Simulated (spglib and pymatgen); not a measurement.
Space group P6₃/mmc (No. 194); a = 5.0191 Å, b = 5.0191 Å, c = 16.0343 Å, α = 90.00°, β = 90.00°, γ = 120.00°

```json
[
 {"atom": "Pr", "site": "2d", "symmetry": "-6m2", "x": "0.6667", "y": "0.3333", "z": "0.2500"},
 {"atom": "Mg", "site": "4f", "symmetry": "3m.", "x": "0.6667", "y": "0.3333", "z": "0.0310"},
 {"atom": "Cu", "site": "2c", "symmetry": "-6m2", "x": "0.3333", "y": "0.6667", "z": "0.2500"},
 {"atom": "Cu", "site": "12k", "symmetry": ".m.", "x": "0.1679", "y": "0.3358", "z": "0.1223"},
 {"atom": "Cu", "site": "2b", "symmetry": "-6m2", "x": "0.0000", "y": "0.0000", "z": "0.2500"},
 {"atom": "Cu", "site": "2a", "symmetry": "-3m.", "x": "0.0000", "y": "0.0000", "z": "0.0000"}
]
```

Task: What layers does a cut along (100) meet, and what is the surface unit cell?

Result: Surface mesh 5.019 Å × 16.034 Å, angle 90.0°, area 80.48 Å². The stacking repeats (up to a lateral shift) every 4.347 Å. Layers (atoms within 0.1 Å grouped), per mesh:

```
layer  height (Å)       atoms  gap to next (Å)
-----  ----------  ----------  ---------------
1            0.01  Cu3 Mg2 Pr             0.72
2            0.73         Cu4             0.73
3            1.46         Cu4             0.73
4            2.19         Cu4             0.72
5            2.91  Mg2 Pr Cu3             1.44
```

Coordinates from mp-13220 of the Materials Project (computed, not measured). By spglib and pymatgen, symprec 0.01 Å.
